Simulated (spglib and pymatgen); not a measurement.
An unreduced description of a crystal follows.

```xyz
20
Lattice="0.0000 0.0000 -5.5804 5.8099 0.0000 -5.5804 0.0000 -8.0298 5.5804" Properties=species:S:1:pos:R:3 pbc="T T T"
Nd     3.7540    -7.9535    -3.5588
Nd     0.8491    -7.9535     4.6402
Nd     0.1915    -3.9386    -0.7686
Nd     3.0965    -3.9386    -3.7304
O      2.2674    -6.4098    -2.5400
O      4.5831    -5.4823    -4.7492
O      0.2809    -7.9535     1.3229
O      3.6647    -3.9386    -1.4673
O      3.1858    -7.9535    -0.2416
O      1.6781    -2.3949    -5.3302
O      0.7597    -3.9386    -3.0318
O      2.2674    -1.4674    -2.5400
O      1.6781    -5.4823     0.2502
O      5.1724    -6.4098    -1.9590
O      5.1724    -1.4674    -7.5394
O      4.5831    -2.3949    -4.7492
Sc     0.5203    -1.9312    -3.6446
Sc     3.4253    -1.9312    -6.4348
Sc     0.5203    -5.9461     1.9358
Sc     3.4253    -5.9461    -0.8544
```

Determine the space group and list the independent atoms.

Orthorhombic, point group mmm, Pearson symbol oP20; the primitive cell holds 20 atoms. Sites, in one of the equivalent choices of origin:

Space group Pnma (No. 62); a = 5.810 Å, b = 8.030 Å, c = 5.580 Å, α = 90.00°, β = 90.00°, γ = 90.00°

| atom | site | symmetry | x | y | z |
|---|---|---|---|---|---|
| Nd | 4c | .m. | 0.4434 | 0.2500 | 0.4846 |
| Sc | 4b | -1 | 0.0000 | 0.0000 | 0.5000 |
| O | 4c | .m. | 0.0412 | 0.2500 | 0.6098 |
| O | 8d | 1 | 0.1993 | 0.0577 | 0.1979 |

Structure: Materials Project mp-31117, relaxed with DFT. (spglib and pymatgen; tolerance 0.01 Å.)
